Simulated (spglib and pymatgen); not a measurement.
A powder of PrBr₃ is hexagonal.

Simulated powder pattern, Cu Kα, λ = 1.54184 Å (kinematic, ideal powder, no thermal factors, no anomalous dispersion; the 18 strongest lines at most, above 1 %, up to 2θ = 90°):

```tsv
2θ (°)	I/Imax (%)
12.73	71
23.80	13
25.62	14
30.03	70
32.73	100
34.11	33
38.85	37
39.87	60
40.69	26
47.12	9.6
54.12	17
57.52	23
61.07	10
61.80	37
69.05	11
73.51	9.8
76.00	11
79.78	10
```

Problem. What lattice and cell parameters give these lines?

Solution. Centring P, a = 8.029 Å, b = 8.029 Å, c = 4.434 Å, α = 90.00°, β = 90.00°, γ = 120.00°. Lines: 12.73° (1 0 -1 0), 23.80° (1 0 -1 1), 25.62° (2 0 -2 0), 30.03° (1 1 -2 1), 32.73° (2 0 -2 1), 34.11° (2 1 -3 0)+(1 2 -3 0), 38.85° (3 0 -3 0), 39.87° (2 1 -3 1)+(1 2 -3 1), 40.69° (0002), 47.12° (3 1 -4 0)+(1 3 -4 0), 54.12° (2 1 -3 2)+(1 2 -3 2), 57.52° (3 0 -3 2), 61.07° (4 1 -5 0)+(1 4 -5 0), 61.80° (2 3 -5 1)+(3 2 -5 1), 69.05° (2 0 -2 3), 73.51° (2 1 -3 3)+(1 2 -3 3), 76.00° (4 1 -5 2)+(1 4 -5 2), 79.78° (5 1 -6 1)+(1 5 -6 1). The structure behind the pattern has space group P6₃/m (No. 176); the lines alone need not fix it.

Structure: Materials Project mp-23221, relaxed with DFT. By spglib and pymatgen, symprec 0.01 Å.
